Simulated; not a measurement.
Input and output of a self-consistent single point for a (001) slab of BaSi2 (parent structure as set up here; 6 atoms in the cell) (unnamed code).

Level of theory: PBE (plane waves, PAW; the unnamed code).

The change in words: vacuum of 4 angstrom (first run: 10 Å). Reference geometry:
```
CELL_PARAMETERS angstrom
      4.08639     0.00000     0.00000
     -2.04320     3.53892     0.00000
      0.00000     0.00000    16.63690
ATOMIC_POSITIONS crystal
  Ba 0.00000 0.00000 0.43351
  Ba 0.00000 0.00000 0.69946
  Si 0.33333 0.66667 0.30054
  Si 0.66667 0.33333 0.30054
  Si 0.33333 0.66667 0.56649
  Si 0.66667 0.33333 0.56649
```

Reference input (self-consistent single point, DFT, PBE, plane waves, default PAW files): kpoints.mp_grid.grid = 6 6 1; hamiltonian.xc = pbe; hamiltonian.pseudopotentials = {kind: paw} (the program's default PAW files); scf.occupations.method = cold; scf.occupations.width = 0.136 eV. This run's input differs from it in these lines:

Input for the unnamed code:
```diff
@@ -4,10 +4,10 @@
     - [-2.04319600, 3.53891900, 0.00000000]
-    - [0.00000000, 0.00000000, 16.63690000]
+    - [0.00000000, 0.00000000, 10.63689200]
   atoms:
-    - { symbol: Ba, position: [0.00000000, 0.00000000, 0.43351200] }
-    - { symbol: Ba, position: [0.00000000, 0.00000000, 0.69946300] }
-    - { symbol: Si, position: [0.33333300, 0.66666700, 0.30053700] }
-    - { symbol: Si, position: [0.66666700, 0.33333300, 0.30053700] }
-    - { symbol: Si, position: [0.33333300, 0.66666700, 0.56648800] }
-    - { symbol: Si, position: [0.66666700, 0.33333300, 0.56648800] }
+    - { symbol: Ba, position: [0.00000000, 0.00000000, 0.39600800] }
+    - { symbol: Ba, position: [0.00000000, 0.00000000, 0.81197500] }
+    - { symbol: Si, position: [0.33333300, 0.66666700, 0.18802500] }
+    - { symbol: Si, position: [0.66666700, 0.33333300, 0.18802500] }
+    - { symbol: Si, position: [0.33333300, 0.66666700, 0.60399200] }
+    - { symbol: Si, position: [0.66666700, 0.33333300, 0.60399200] }
 kpoints:
```

Output (repeated stretches shortened):

```
SCF iter   1: F=—  HF=-14442.916770 eV  |F-HF|=—  |Δ(HF+E_count)|=         —  Δρ=5.04e-3  dr2=6.00e-1  ethr=1.77e-3  ⟨swp⟩=10.1  Hψ=1100  notcnv=0
all-band conjugate gradients solve this SCF's bands
preconditioner: auto → Kerker (q_TF=auto, 2.142 Å⁻¹)
SCF iter   2: F=—  HF=-14442.880407 eV  |F-HF|=—  |Δ(HF+E_count)|=   3.64e-2  S|Δr|=    0.00e0  Δρ=2.64e-3  dr2=1.42e-1  ethr=1.67e-3  ⟨swp⟩=1.0  Hψ=224  notcnv=0
   [... lines left out ...]
SCF iter   6: F=—  HF=-14442.866559 eV  |F-HF|=—  |Δ(HF+E_count)|=   6.92e-5  S|Δr|=    0.00e0  Δρ=2.11e-5  dr2=7.17e-6  ethr=8.71e-8  ⟨swp⟩=2.4  Hψ=268  notcnv=0  defer=5
SCF iter   7: F=—  HF=-14442.866559 eV  |F-HF|=—  |Δ(HF+E_count)|=   3.78e-7  S|Δr|=    0.00e0  Δρ=7.22e-6  dr2=5.76e-7  ethr=1.99e-8  ⟨swp⟩=2.0  Hψ=183  notcnv=0  defer=6
SCF iter   8: F=-14442.866559 eV  HF=-14442.866559 eV  |F-HF|=2.62e-8  |Δ(HF+E_count)|=   8.54e-9  S|Δr|=    0.00e0  Δρ=2.38e-6  dr2=4.91e-8  ethr=2.78e-10  ⟨swp⟩=9.9  Hψ=902  notcnv=0
SCF 1 converged in 8 iterations: F = -14442.866559 eV  dr2 = 4.91e-8
Stability not checked (fill_not_monotonic)
Free energy (F): -14442.866559 eV
Internal energy: -14442.851647 eV  (E = F + TS)
E sigma→0 (E₀):  -14442.861588 eV
Entropy (-TS):   -0.014912 eV (-2.485 meV/atom)
Fermi energy:    8.710628 eV
--- Forces (eV/Å), atoms counted from 1 ---
  atom   1  Ba     0.00000000     0.00000000    -0.06373630
  atom   2  Ba    -0.00000000    -0.00000000     1.48611476
  atom   3  Si     0.00000000    -0.00000000    -0.95461944
  atom   4  Si     0.00000000     0.00000000    -0.95461944
  atom   5  Si    -0.00000000     0.00000000     0.24345829
  atom   6  Si     0.00000000    -0.00000000     0.24345829
--- Stress (GPa, compression-positive) ---
        5.325308       0.000000      -0.000000
       -0.000000       5.325308       0.000000
       -0.000000       0.000000       7.322309
  P = ⅓ Tr σ = 5.9910 GPa (59.910 kbar)
  The stress holds the Pulay correction. Without it, at fixed plane waves, as pw.x and ABINIT print it: P = 5.9783 GPa
```

The run converged in 8 iterations. Against the reference run the free energy goes down by 88.0 meV/atom and the largest force goes from 0.994 to 1.486 eV/Å.

The starting cell was generated: these elements placed on a structure prototype, without a prior relaxation; it need not be a known phase or ordering of this composition. The slab is cut from that crystal, and its faces are unrelaxed. Spin polarisation is off, though cut faces can carry moments; the slab shows no gap. The two faces of this cut differ, and no dipole correction was used. Forces in this geometry exceed 1 eV/Å.
